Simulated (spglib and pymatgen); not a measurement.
# RbGd2CuS4: a form to analyse

Space group Cmcm (No. 63); a = 4.022 Å, b = 13.912 Å, c = 13.861 Å, α = β = γ = 90.00°

```json
[
 {"atom": "Rb", "site": "4c", "symmetry": "m2m", "x": "0.0000", "y": "0.1066", "z": "0.2500"},
 {"atom": "Gd", "site": "8f", "symmetry": "m..", "x": "0.0000", "y": "0.3659", "z": "0.0613"},
 {"atom": "Cu", "site": "4c", "symmetry": "m2m", "x": "0.0000", "y": "0.1655", "z": "0.7500"},
 {"atom": "S", "site": "4a", "symmetry": "2/m..", "x": "0.0000", "y": "0.0000", "z": "0.0000"},
 {"atom": "S", "site": "8f", "symmetry": "m..", "x": "0.0000", "y": "0.7408", "z": "0.1096"},
 {"atom": "S", "site": "4c", "symmetry": "m2m", "x": "0.0000", "y": "0.4234", "z": "0.2500"}
]
```

Question: Which reflections appear in the electron diffraction pattern down [111]?

Answer: one of each Friedel pair, out to 0.61 1/Å (kinematic intensities, thin crystal, no double diffraction; above 0.5 % of the strongest):

```
hkl     g (1/Å)  d (Å)  I (%)
------  -------  -----  -----
1 -1 0    0.259  3.864    9.3
1 1 -2    0.296  3.375     19
1 -3 2    0.359  2.783    100
0 4 -4    0.407  2.455     27
1 3 -4    0.438  2.285    2.9
2 -2 0    0.518  1.932    2.2
2 0 -2    0.518  1.932    1.7
1 -5 4    0.524  1.910    2.6
2 2 -4    0.593  1.688     11
0 6 -6    0.611  1.637    2.5
```

The structure is the DFT-relaxed one (GGA, GGA+U or r2SCAN) of Materials Project entry mp-12322. Worked out with spglib and pymatgen to 0.01 Å.
